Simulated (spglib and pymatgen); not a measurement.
Data:

```xyz
12
Lattice="3.6758 -5.6907 0.0000 3.6758 5.6907 0.0000 -3.4018 0.0000 4.0986" Properties=species:S:1:pos:R:3 pbc="T T T"
Nd     1.1244    -4.1348     3.0739
Nd     2.8253     4.1348     1.0246
Bi     1.1244     1.1138     3.0739
Bi     2.8253    -1.1138     1.0246
O      2.6265     2.4596     2.7313
O      1.3233    -2.4596     1.3673
O     -0.3776     2.4596     3.4166
O      4.3274    -2.4596     0.6820
O      2.9315    -0.3133     2.9903
O      1.0183     0.3133     1.1083
O     -0.6827    -0.3133     3.1575
O      4.6324     0.3133     0.9410
```

Reduce this cell to its standard setting and name the space group.

Monoclinic, point group 2/m, Pearson symbol mS24; the primitive cell holds 12 atoms. Sites, in one of the equivalent choices of origin:

Space group C2/c (No. 15); a = 7.3516 Å, b = 11.3813 Å, c = 5.3264 Å, α = 90.00°, β = 129.69°, γ = 90.00°

```
atom  site  symmetry       x       y       z
----  ----  --------  ------  ------  ------
Nd      4e         2  0.0000  0.1367  0.2500
Bi      4e         2  0.0000  0.5979  0.2500
O       8f         1  0.3344  0.2161  0.3336
O       8f         1  0.2364  0.4725  0.2296
```

Coordinates from mp-756400 of the Materials Project (computed, not measured). Worked out with spglib and pymatgen to 0.01 Å.
